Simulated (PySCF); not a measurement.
Gas-phase reaction: GaHCl2 ⇌ GaCl + Cl + H

Computed with PySCF and rigid-rotor harmonic-oscillator thermochemistry at 1 bar. † marks an energy on the PBE0/def2-TZVP geometry and frequencies; other levels use their own. MP2 freezes the core. 6-31G* has spherical d functions here. Open shells (unrestricted): Cl (multiplicity 2), H (multiplicity 2); the rest are closed-shell singlets. Spin-orbit splitting is ignored; it lowers the true energy and changes the entropy of Cl. B3LYP is the form with VWN-RPA correlation. Ga: all electrons, no relativistic terms. GaHCl2: computed as isolated molecules; such fragments, hydroxides, amides, oligomers or adducts are transient or little studied in the gas. MP2 isn't extrapolated to the basis-set limit.

| level | ΔH°(298 K), kJ |
|---|---|
| B3LYP/6-31G* | 487 |
| HF/def2-TZVP† | ? |
| MP2/def2-SVP† | 531 |
| PBE/def2-SVP | ? |
| PBE0/def2-QZVP† | 531 |
| r2SCAN/def2-TZVP† | ? |
| ωB97X-V/def2-TZVP† | 548 |

Task: Fill in the missing entries.

Result: 
- HF/def2-TZVP†, ΔH°(298 K), kJ: 416
- PBE/def2-SVP, ΔH°(298 K), kJ: 526
- r2SCAN/def2-TZVP†, ΔH°(298 K), kJ: 550
